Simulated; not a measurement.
```cif
data_BiIn
_chemical_formula_sum 'In1 Bi1'
_space_group_name_H-M_alt 'Pm-3m'
_space_group_IT_number 221
_space_group_name_Hall '-P 4 2 3'
_cell_length_a 3.88115
_cell_length_b 3.88115
_cell_length_c 3.88115
_cell_angle_alpha 90.000
_cell_angle_beta 90.000
_cell_angle_gamma 90.000
loop_
_atom_site_label
_atom_site_type_symbol
_atom_site_symmetry_multiplicity
_atom_site_Wyckoff_symbol
_atom_site_fract_x
_atom_site_fract_y
_atom_site_fract_z
_atom_site_occupancy
In1 In 1 a 0.00000 0.00000 0.00000 1
Bi1 Bi 1 b 0.50000 0.50000 0.50000 1
```

Q: Do the factor-group analysis of the Γ-point phonons.

A: Point group m-3m, 2 atoms in the primitive cell, 6 modes. Γ = 2T1u. Acoustic: T1u. IR active: T1u. Raman active: none. Silent: none. (Labels as in phonopy's character tables, standard setting.)

Relaxed structure: r2SCAN, not spin-polarised, no dispersion term. This is a model phase: the elements were set into a structure type, and it need not exist. By spglib and pymatgen, symprec 0.01 Å.
